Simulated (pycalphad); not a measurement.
CALPHAD calculation (pycalphad, COST 507 light-alloy database (1999)), 1 atm. The database dates from 1999; later assessments differ in places, in temperatures and in the compounds included. Kinetics are ignored, which matters at the lower temperatures.

Molar enthalpy of Mg-15.04Al-3.66Cu (at.%) in equilibrium (SER reference):

```
T (K)  H (kJ/mol)                       phases
-----  ----------  ---------------------------
1050        28.21                       LIQUID
1010        26.86                       LIQUID
970         25.51                       LIQUID
930         24.16                       LIQUID
890         22.83                       LIQUID
850         21.53                       LIQUID
830         20.90                       LIQUID
810         19.91              LIQUID + HCP_A3
770         16.63              LIQUID + HCP_A3
730         12.25  HCP_A3 + LIQUID + LAVES_C36
710          9.01              HCP_A3 + QPHASE
690          8.43              HCP_A3 + QPHASE
650          7.27              HCP_A3 + QPHASE
610          5.96        HCP_A3 + QPHASE + TAU
570          4.62        HCP_A3 + QPHASE + TAU
530          3.32        HCP_A3 + TAU + QPHASE
490          2.07        HCP_A3 + TAU + QPHASE
450          0.86        HCP_A3 + TAU + QPHASE
410         -0.28                 HCP_A3 + TAU
370         -1.36                 HCP_A3 + TAU
```

Cooling from 830 K to 710 K, across the freezing range, releases 11.9 kJ/mol, or 455 J/g. The slope is 32 J/(mol K) in the liquid and 29 J/(mol K) just below the solidus, where it includes any heat of precipitation. Liquidus 815 K, solidus 724 K. Changes were sought between steps of 20 K, so a narrower field can be missed.

Database names, with the compositions (at.%) that they take in these runs: LAVES_C36: Al 36 Mg 33 Cu 30; QPHASE: Al 44 Mg 37 Cu 19; TAU: Al 48 Mg 40-42 Cu 10-12. HCP_A3 is hcp.
